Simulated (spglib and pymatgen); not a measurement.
A powder of Ba$_{2}$Eu$_{3}$Si$_{7}$ is hexagonal.

Simulated powder pattern, Cu Kα, λ = 1.54184 Å (kinematic, ideal powder, no thermal factors, no anomalous dispersion; the 18 strongest lines at most, above 1 %, up to 2θ = 90°):

| 2θ (°) | I/Imax (%) |
|---|---|
| 19.12 | 16 |
| 22.11 | 18 |
| 24.34 | 20 |
| 29.03 | 100 |
| 29.39 | 49 |
| 33.43 | 34 |
| 36.79 | 53 |
| 44.10 | 15 |
| 44.85 | 18 |
| 49.40 | 9.5 |
| 50.55 | 15 |
| 52.12 | 11 |
| 53.88 | 18 |
| 54.53 | 15 |
| 56.45 | 15 |
| 64.33 | 9.9 |
| 70.61 | 9.1 |
| 77.73 | 10 |

### Question
Index the lines and give the lattice centring and cell parameters.

### Answer
Centring P, a = b = 9.2850 Å, c = 4.1070 Å, α = β = 90.00°, γ = 120.00°. Lines: 19.12° (1 1 -2 0), 22.11° (2 0 -2 0), 24.34° (1 0 -1 1), 29.03° (1 1 -2 1), 29.39° (2 1 -3 0), 33.43° (3 0 -3 0), 36.79° (2 1 -3 1), 44.10° (0002), 44.85° (2 2 -4 1), 49.40° (3 2 -5 0), 50.55° (4 0 -4 1), 52.12° (4 1 -5 0), 53.88° (2 1 -3 2), 54.53° (3 2 -5 1), 56.45° (3 0 -3 2), 64.33° (3 3 -6 1), 70.61° (4 1 -5 2), 77.73° (5 2 -7 1). The structure behind the pattern has space group P-62m (No. 189); the lines alone need not fix it.

Structure: Materials Project mp-1102914, relaxed with DFT. Analysis: spglib and pymatgen, 0.01 Å.
